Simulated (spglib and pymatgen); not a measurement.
## Tl(CuS)2: a form to analyse

A powder of Tl(CuS)₂ is tetragonal.

Simulated powder pattern, Cu Kα, λ = 1.54184 Å (kinematic, ideal powder, no thermal factors, no anomalous dispersion; the 18 strongest lines at most, above 1 %, up to 2θ = 90°):

```
2θ (°)  I/Imax (%)
------  ----------
24.57           64
26.30           43
30.94          100
33.71          9.5
36.30           97
41.05           29
48.42           33
53.21           53
54.13          9.8
55.03           16
55.93           22
58.58           32
65.30           17
70.89           10
75.54           14
79.34           14
82.34           18
86.81          9.3
```

What lattice and cell parameters give these lines?

Centring I, a = b = 3.7598 Å, c = 13.5552 Å, α = β = γ = 90.00°. Lines: 24.57° (101), 26.30° (004), 30.94° (103), 33.71° (110), 36.30° (112), 41.05° (105), 48.42° (200), 53.21° (116)+(107), 54.13° (008), 55.03° (211), 55.93° (204), 58.58° (213), 65.30° (215)+(118), 70.89° (220), 75.54° (208), 79.34° (1 1 10)+(303), 82.34° (312), 86.81° (219)+(314). The structure behind the pattern has space group I4/mmm (No. 139); the lines alone need not fix it.

The structure is the DFT-relaxed one (GGA, GGA+U or r2SCAN) of Materials Project entry mp-8676. By spglib and pymatgen, symprec 0.01 Å.
